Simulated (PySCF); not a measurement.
Gas-phase reaction: C2H5OH + C2H4 → 2 CH3 + CH3CHO (ethanal)

Method: PySCF energies plus ideal-gas RRHO corrections (1 bar). 'Table' is the NASA 1993 thermochemical table (part measured, part estimated). † marks an energy on the PBE0/def2-TZVP geometry and frequencies; other levels use their own. Open shells (unrestricted): CH3 (multiplicity 2); the rest are closed-shell singlets.

M06-2X/def2-TZVP† gives ΔH°(298 K) = 310.4 kJ.

What does PBE0/def2-TZVP give, and where does the table lie?

PBE0/def2-TZVP: 288.1 kJ. Table: 310.1 kJ.
